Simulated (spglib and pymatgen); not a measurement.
**K₂ScTlBr₆: a form to analyse**

The cell below is in an arbitrary setting: basis, origin, orientation and order of atoms are not standard.

```cif
data_Br6K2ScTl
_chemical_formula_sum 'Br6 K2 Sc1 Tl1'
_space_group_name_H-M_alt 'P 1'
_space_group_IT_number 1
_cell_length_a 8.23218
_cell_length_b 11.64206
_cell_length_c 8.23218
_cell_angle_alpha 90.000
_cell_angle_beta 120.000
_cell_angle_gamma 135.000
loop_
_space_group_symop_operation_xyz
  'x, y, z'
loop_
_atom_site_label
_atom_site_type_symbol
_atom_site_fract_x
_atom_site_fract_y
_atom_site_fract_z
_atom_site_occupancy
Br1 Br 0.90864 0.13643 0.16094 1
Br2 Br 0.82216 0.59319 0.07446 1
Br3 Br 0.36540 0.59319 0.61770 1
Br4 Br 0.36540 0.13643 0.61770 1
Br5 Br 0.90864 0.13643 0.61770 1
Br6 Br 0.82216 0.59319 0.61770 1
K1 K 0.36540 0.61481 0.11770 1
K2 K 0.36540 0.11481 0.11770 1
Sc1 Sc 0.36540 0.36481 0.61770 1
Tl1 Tl 0.36540 0.86481 0.61770 1
```

Question: Reduce this cell to its standard setting and name the space group.

Answer: Cubic, point group m-3m, Pearson symbol cF40; the primitive cell holds 10 atoms. Sites, in one of the equivalent choices of origin:

Space group Fm-3m (No. 225); a = 11.6421 Å, b = 11.6421 Å, c = 11.6421 Å, α = 90.00°, β = 90.00°, γ = 90.00°

```csv
atom,site,symmetry,x,y,z
K,8c,-43m,0.2500,0.2500,0.2500
Sc,4a,m-3m,0.0000,0.0000,0.0000
Tl,4b,m-3m,0.5000,0.5000,0.5000
Br,24e,4m.m,0.0000,0.0000,0.2284
```

Coordinates from mp-1111193 of the Materials Project (computed, not measured). Analysis: spglib and pymatgen, 0.01 Å.
